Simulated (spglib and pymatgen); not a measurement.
A powder of CsLiMnS₂ is tetragonal.

Simulated powder pattern, Cu Kα, λ = 1.54184 Å (kinematic, ideal powder, no thermal factors, no anomalous dispersion; the 18 strongest lines at most, above 1 %, up to 2θ = 90°):

| 2θ (°) | I/Imax (%) |
|---|---|
| 22.26 | 50 |
| 25.21 | 18 |
| 28.61 | 100 |
| 30.36 | 19 |
| 32.96 | 44 |
| 38.49 | 16 |
| 43.47 | 24 |
| 49.37 | 12 |
| 49.56 | 32 |
| 50.91 | 10 |
| 52.87 | 33 |
| 59.44 | 8.9 |
| 63.16 | 7.6 |
| 63.29 | 8.9 |
| 73.11 | 8.3 |
| 79.91 | 9.3 |
| 84.25 | 13 |
| 86.84 | 8.2 |

Q: Assign Miller indices and find the cell.

A: Centring I, a = 4.1637 Å, b = 4.1637 Å, c = 14.1331 Å, α = 90.00°, β = 90.00°, γ = 90.00°. Lines: 22.26° (101), 25.21° (004), 28.61° (103), 30.36° (110), 32.96° (112), 38.49° (105), 43.47° (200), 49.37° (211), 49.56° (116), 50.91° (204), 52.87° (213), 59.44° (215), 63.16° (220), 63.29° (109), 73.11° (312), 79.91° (219), 84.25° (316), 86.84° (323). The structure behind the pattern has space group I-4m2 (No. 119); the lines alone need not fix it.

Coordinates from mp-1225894 of the Materials Project (computed, not measured). By spglib and pymatgen, symprec 0.01 Å.
